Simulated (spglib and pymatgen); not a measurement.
Space group C2/m (No. 12); a = 23.8307 Å, b = 4.3102 Å, c = 19.1856 Å, α = γ = 90.00°, β = 125.90°

```json
[
 {"atom": "La", "site": "4i", "symmetry": "m", "x": "0.4877", "y": "0.0000", "z": "0.1227"},
 {"atom": "La", "site": "4i", "symmetry": "m", "x": "0.1288", "y": "0.0000", "z": "0.1035"},
 {"atom": "La", "site": "4i", "symmetry": "m", "x": "0.1554", "y": "0.0000", "z": "0.6032"},
 {"atom": "La", "site": "4i", "symmetry": "m", "x": "0.4953", "y": "0.0000", "z": "0.4085"},
 {"atom": "B", "site": "4i", "symmetry": "m", "x": "0.0036", "y": "0.0000", "z": "0.9529"},
 {"atom": "B", "site": "4g", "symmetry": "2", "x": "0.0000", "y": "0.3153", "z": "0.0000"},
 {"atom": "C", "site": "4i", "symmetry": "m", "x": "0.0355", "y": "0.0000", "z": "0.5240"},
 {"atom": "I", "site": "4i", "symmetry": "m", "x": "0.0178", "y": "0.0000", "z": "0.7403"},
 {"atom": "I", "site": "4i", "symmetry": "m", "x": "0.1612", "y": "0.5000", "z": "0.2559"},
 {"atom": "I", "site": "4i", "symmetry": "m", "x": "0.3375", "y": "0.0000", "z": "0.5168"},
 {"atom": "I", "site": "4i", "symmetry": "m", "x": "0.3232", "y": "0.0000", "z": "0.2532"},
 {"atom": "I", "site": "4i", "symmetry": "m", "x": "0.1813", "y": "0.5000", "z": "0.0236"}
]
```

Task: What layers does a cut along (010) meet, and what is the surface unit cell?

Result: Surface mesh 19.186 Å × 19.995 Å, angle 105.1°, area 370.36 Å². The stacking repeats (up to a lateral shift) every 2.155 Å. Layers (atoms within 0.1 Å grouped), per mesh:

```
layer  height (Å)          atoms  gap to next (Å)
-----  ----------  -------------  ---------------
1            0.00              B             0.56
2            0.56              B             0.80
3            1.36  B2 C2 I10 La8             0.80
```

Coordinates from mp-672196 of the Materials Project (computed, not measured). By spglib and pymatgen, symprec 0.01 Å.
